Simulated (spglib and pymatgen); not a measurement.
Space group Cmcm (No. 63); a = 4.3238 Å, b = 26.2724 Å, c = 4.3284 Å, α = 90.00°, β = 90.00°, γ = 90.00°

```json
[
 {"atom": "Ho", "site": "4c", "symmetry": "m2m", "x": "0.0000", "y": "0.1722", "z": "0.2500"},
 {"atom": "Te", "site": "4c", "symmetry": "m2m", "x": "0.0000", "y": "0.0767", "z": "0.7500"},
 {"atom": "Te", "site": "4c", "symmetry": "m2m", "x": "0.0000", "y": "0.5766", "z": "0.2500"},
 {"atom": "Te", "site": "4c", "symmetry": "m2m", "x": "0.0000", "y": "0.2930", "z": "0.2500"}
]
```

Task: Do the factor-group analysis of the Γ-point phonons.

Result: Point group mmm, 8 atoms in the primitive cell, 24 modes. Γ = 4Ag + 4B1g + 4B3g + 4B1u + 4B2u + 4B3u. Acoustic: B1u + B2u + B3u. IR active: 3B1u + 3B2u + 3B3u. Raman active: 4Ag + 4B1g + 4B3g. Silent: none. (Labels as in phonopy's character tables, standard setting.)

Task: Can this crystal be polar, piezoelectric or chiral, and how many independent tensor components has it?

Result: 
| Item | Result |
|---|---|
| Point group | mmm |
| Centre of inversion | yes |
| Chiral (Sohncke) group | no |
| Spontaneous polarisation | forbidden |
| Dielectric tensor | 3 independent; non-zero ε11, ε22, ε33 |
| Piezoelectric tensor | all zero |
| Elastic tensor | 9 independent; non-zero C11, C12, C13, C22, C23, C33, C44, C55, C66 |

(Cartesian frame: a along x, b in the xy plane; Voigt indices.)

The structure is the DFT-relaxed one (GGA, GGA+U or r2SCAN) of Materials Project entry mp-1078508. Analysis: spglib and pymatgen, 0.01 Å.
